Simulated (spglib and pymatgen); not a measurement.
Space group Fddd, origin choice 1 (No. 70); a = 5.167 Å, b = 22.892 Å, c = 23.235 Å, α = 90.00°, β = 90.00°, γ = 90.00°

| atom | site | symmetry | x | y | z |
|---|---|---|---|---|---|
| Cu | 8a | 222 | 0.0000 | 0.0000 | 0.0000 |
| Cu | 8b | 222 | 0.5000 | 0.5000 | 0.5000 |
| Cu | 16f | .2. | 0.0000 | 0.1358 | 0.0000 |
| Te | 32h | 1 | 0.0985 | 0.0570 | 0.6978 |
| Br | 32h | 1 | 0.0005 | 0.1838 | 0.1854 |

What layers does a cut along (001) meet, and what is the surface unit cell?

Surface mesh 5.167 Å × 11.734 Å, angle 102.7°, area 59.14 Å². The stacking repeats (up to a lateral shift) every 11.617 Å. Layers (atoms within 0.1 Å grouped), per mesh:

| layer | height (Å) | atoms | gap to next (Å) |
|---|---|---|---|
| 1 | 0.00 | Br2 | 0.29 |
| 2 | 0.29 | Te2 | 1.21 |
| 3 | 1.50 | Cu4 | 1.21 |
| 4 | 2.71 | Te2 | 0.29 |
| 5 | 3.00 | Br2 | 2.81 |
| 6 | 5.81 | Br2 | 0.29 |
| 7 | 6.10 | Te2 | 1.21 |
| 8 | 7.31 | Cu4 | 1.21 |
| 9 | 8.52 | Te2 | 0.29 |
| 10 | 8.81 | Br2 | 2.81 |

The structure is the DFT-relaxed one (GGA, GGA+U or r2SCAN) of Materials Project entry mp-568778. Worked out with spglib and pymatgen to 0.01 Å.
